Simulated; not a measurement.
Bond stretch in SH (cation, charge +1), lowest triplet found (which spin is the ground state isn't settled by this scan).

Levels of theory: UHF/cc-pVTZ; UMP2 = MP2 on UHF/cc-pVTZ, frozen core run with an electronic-structure code; UCCSD = CCSD on UHF/cc-pVTZ, frozen core; UCCSD(T) = CCSD(T) on UHF/cc-pVTZ, frozen core run with an electronic-structure code; CASSCF(6,5)/cc-pVTZ; MRCISD+Q = FIC MRCISD+Q on CASSCF(6,5)/cc-pVTZ, frozen core; NEVPT2 = SC NEVPT2 on CASSCF(6,5)/cc-pVTZ, frozen core; NEVPT4(SD) = FIC NEVPT4(SD) on CASSCF(6,5)/cc-pVTZ, frozen core; UCCSDT = unnamed code with CCSDT on UHF/cc-pVTZ, frozen core; UCCSDT(Q) = CCSDT(Q) on UHF/cc-pVTZ, frozen core; UKS-BLYP = unrestricted BLYP/cc-pVTZ; UKS-PBE = unrestricted PBE/cc-pVTZ; FCI = full CI/cc-pVTZ, frozen core.

All curves are set to zero at 1.38 Å and compared with full CI in the same basis at 1.38, 1.42, 1.47, 1.54, 1.62, 1.71, 1.83, 1.99, 2.16, 2.41, 2.67, 2.98, 3.43, 3.95, 4.58 Å.

Question: Order the methods by the spread of their error (largest minus smallest) over these points.

Answer: UCCSDT(Q) has the smallest spread and UHF the largest. In order (mEh): UCCSDT(Q) 0.39, UCCSDT 0.71, MRCISD+Q 1.54, NEVPT4(SD) 1.90, UCCSD(T) 3.31, UCCSD 5.47, NEVPT2 6.15, UKS-PBE 11.26, UKS-BLYP 12.84, CASSCF(6,5) 16.67, UMP2 19.94, UHF 41.05.

Errors against full CI at some of the points (mEh):

| method | 1.71 Å | 1.99 Å | 2.67 Å | 3.43 Å | 4.58 Å |
|---|---|---|---|---|---|
| UCCSDT(Q) | 0.0 | 0.0 | 0.1 | 0.0 | -0.3 |
| UCCSDT | 0.1 | 0.2 | 0.4 | 0.0 | -0.3 |
| MRCISD+Q | 0.3 | 0.6 | 0.6 | -0.5 | -0.7 |
| NEVPT4(SD) | -0.1 | 0.0 | -0.5 | -1.7 | -1.9 |
| UCCSD(T) | 0.3 | 1.1 | 2.7 | 0.1 | -0.4 |
| UCCSD | 1.2 | 2.9 | 2.8 | -0.8 | -1.4 |
| NEVPT2 | -0.8 | -1.6 | -4.0 | -5.9 | -6.1 |
| UKS-PBE | -3.2 | -3.9 | -8.4 | -9.9 | -11.3 |
| UKS-BLYP | -3.9 | -5.7 | -10.5 | -11.5 | -12.8 |
| CASSCF(6,5) | -1.1 | -3.2 | -11.3 | -16.0 | -16.7 |
| UMP2 | 3.7 | 12.7 | -0.2 | -6.5 | -7.3 |
| UHF | 6.9 | 5.1 | -22.4 | -31.7 | -32.8 |

The unrestricted determinant behind UHF, UMP2, UCCSD, UCCSD(T), UCCSDT, UCCSDT(Q) is spin-contaminated at 1.83 to 4.58 Å (<S²> up to 3.0, against 2.00 for a pure triplet). The unrestricted determinant behind UKS-BLYP, UKS-PBE is spin-contaminated at 2.16 to 4.58 Å (<S²> up to 2.7, against 2.00 for a pure triplet).
